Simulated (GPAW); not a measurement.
Consider wurtzite (GaN)1-x(InN)x, x = 0.125.

```xyz
16
Lattice="6.4670 0.0000 0.0000 0.0000 5.6006 0.0000 0.0000 0.0000 5.2497" Properties=species:S:1:pos:R:3 pbc="T T T"
Ga    0.0275    0.0170    0.0008
N     0.0122    1.8731    0.6609
Ga    0.0411    1.8737    2.6292
N     0.1033    0.0586    3.3032
Ga    1.6165    2.8075    0.0002
N     1.6128    4.6568    0.6606
Ga    1.6191    4.6736    2.6238
N     1.6225    2.8352    3.2832
Ga    3.1977    0.0161    5.2493
N     3.2199    1.8719    0.6597
Ga    3.2019    1.8722    2.6278
N     3.1362    0.0575    3.3016
Ga    4.8494    2.7604    5.2494
N     4.8459    4.6661    0.4972
In    4.8536    4.6679    2.6321
N     4.8541    2.6640    3.2945
```

Absorber: atom 2, with 4 Ga at 1.97 Å (tetrahedral). Method: GPAW, PBE, excited-electron core hole (neutral cell), 16-atom cell with 5.2 Å between holes, 4×4×4 k points, dipole transitions, Gaussian full width 0.9 eV up to 4 eV, rising linearly to 3.5 eV at 25 eV.

Question: Where do the maxima of the N K edge fall?

Main maxima up to 24 eV above the zero (height): 5.4 eV (3.21), 11.0 eV (0.88) and 22.3 eV (1.05). A K edge sees empty p states on the absorber. The total-energy difference is 406.34 eV. One term is added: -7.82 eV, since the hole is spin-paired here and a spin-polarised one costs that much less in the free atom (computed apart). The photon energy is then 398.52 eV. The functional leaves an error of a few eV in such absolute values.

The N K spectrum (energy from the bottom of the conduction band, which holds the excited electron; intensity scaled to a mean of 1 over the first 20 eV):

```csv
E (eV),isotropic,ε ∥ x,ε ∥ y,ε ∥ z
-2.0,0.00,0.00,0.00,0.00
-1.0,0.00,0.00,0.00,0.00
0.0,0.00,0.00,0.00,0.00
1.0,0.07,0.09,0.08,0.05
2.0,0.34,0.42,0.32,0.27
3.0,1.46,1.52,1.39,1.46
4.0,2.35,2.13,2.36,2.54
5.0,2.96,2.90,3.45,2.54
6.0,2.72,3.07,2.68,2.43
7.0,1.48,1.46,1.20,1.76
8.0,1.31,1.02,0.99,1.91
9.0,0.90,0.84,0.89,0.98
10.0,0.79,0.82,0.97,0.58
11.0,0.88,1.05,1.07,0.52
12.0,0.75,0.89,0.80,0.56
13.0,0.50,0.49,0.43,0.59
14.0,0.35,0.27,0.28,0.49
15.0,0.34,0.25,0.29,0.47
16.0,0.42,0.37,0.40,0.51
17.0,0.51,0.47,0.49,0.59
18.0,0.62,0.58,0.58,0.71
19.0,0.74,0.74,0.72,0.77
20.0,0.83,0.89,0.86,0.75
21.0,0.94,1.01,1.02,0.79
22.0,1.04,1.08,1.12,0.93
23.0,1.02,1.00,1.04,1.01
24.0,0.89,0.83,0.86,0.96
25.0,0.76,0.72,0.73,0.84
```

The holes are only 5.2 Å apart, so the shape is probably not converged with cell size; no larger cell was run here. The mesh is coarse (0.30 Å⁻¹ between points), so small maxima may be mesh ripples.

Wall times in the study that this comes from, which may hold more runs than are used here (GPAW, PBE, InGa7N8, 16 atoms, cutoff 500 eV), all on 4 MPI ranks of Arm Neoverse V1, shared host:

| run | k-mesh | spectrum's k-mesh | empty bands | core hole | wall time |
| --- | --- | --- | --- | --- | --- |
| SCF | 4×5×5 | – | – | – | 82 s |
| core-level spectrum | 3×3×3 | 4×4×4 | 99 | XCH | 2.4 min |

[Banner, clock and machine lines of the logs are left out without a mark of their own.]

[Logs are printed without paths, hosts, clocks, repeated set-up lines and the standing remarks that a program may print on its own settings, such as how far it seeks lower states.]

[Hosts, paths, dates, database ids (printed as entryN), source tags and the programs' standing remarks are cut or masked in the printed files.]

[Lists of maxima count a maximum above −3 eV only where it reaches 4 % of the highest in the window and stands out from its surroundings by 2 % of it (1.5 % where it reaches 55 %); shoulders and weaker maxima are passed over, and of the rest the first, up to two pre-edge ones and the few strongest are named.]
